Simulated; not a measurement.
Reaction (SMILES): NC1[CH]CCCC1 → [NH]C1CCCCC1
Geometries: B3LYP-D3(BJ)/def2-TZVP minima from the program, one conformer each, not searched for the lowest. Frequencies are from the program.

Wanted: isomerisation energy (enthalpy at 298 K, with B3LYP-D3(BJ) rigid-rotor harmonic-oscillator terms), in eV. Cores are frozen in the correlated levels unless marked. Open shells are spin-unrestricted. No spin-orbit coupling. No relativistic terms. CBS(X,Y): correlation extrapolated as X^-3; Hartree-Fock from the larger set. The bracket is a focal-point correction in the basis named.

| level | program | isomerisation energy (eV) | minus last row |
|---|---|---|---|
| PBE/def2-TZVPD | unnamed code | 0.08 | 0.04 |
| PBE-D4/def2-TZVPD | unnamed code + dftd4 | 0.08 | 0.04 |
| revPBE-D3(BJ)/def2-TZVPD | unnamed code + dftd3 | 0.02 | -0.02 |
| B3LYP/def2-TZVPD | unnamed code | 0.03 | -0.01 |
| PBE0-D3(BJ)/def2-TZVPD | unnamed code + dftd3 | 0.05 | 0.01 |
| PBE0-D4/def2-TZVPD | unnamed code + dftd4 | 0.05 | 0.01 |
| PBE0/def2-QZVPP | unnamed code | 0.06 | 0.02 |
| BHLYP/def2-TZVPD | unnamed code | -0.03 | -0.07 |
| r2SCAN0-D4/def2-TZVPD | unnamed code + dftd4 | 0.03 | -0.01 |
| B2GP-PLYP/def2-TZVPD | unnamed code | 0.03 | -0.01 |
| SCS-MP2/STO-3G | unnamed code | -0.95 | -0.99 |
| CCSD(T)/6-31G | unnamed code | -0.10 | -0.14 |
| CCSD(T)/cc-pVTZ | unnamed code | -0.02 | -0.06 |
| RI-MP2/CBS(cc-pVTZ,cc-pVQZ)+[CCSD(T)-MP2]/cc-pVDZ | unnamed code | 0.05 | 0.01 |
| RI-MP2/CBS(cc-pVTZ,cc-pVQZ)+[CCSD(T)-MP2]/cc-pVTZ | unnamed code | 0.04 | 0.00 |
